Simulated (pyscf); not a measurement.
PySCF, gas phase, ωB97X-D3(BJ)/def2-SVP geometries.

Task: Estimate the classical barrier height and the reaction energy of cyclic H₆B₃N₃ (SMILES B1NBNBN1) + SiH₄ → H₂B–NH–BH–NH–BH–NH–SiH₃ at B3LYP-D3(BJ)/def2-TZVP. The step runs on the singlet surface, breaks B–N, H–Si and forms B–H, N–Si; take the separated reactants as zero.

Result: ΔE‡ = 36.7 kcal/mol, ΔE = +16.5 kcal/mol. ωB97M-D3(BJ)/def2-TZVP gives 34.8 kcal/mol and +16.6 kcal/mol. Zero-point energy shifts the barrier by +2.0 kcal/mol. It is a concerted two-bond exchange, with an imaginary mode of 388i cm⁻¹. What is counted as broken (B–N) persists as a longer contact in the product adduct; parting that adduct is a step of its own. One saddle was located; it need not be the lowest between these sides.
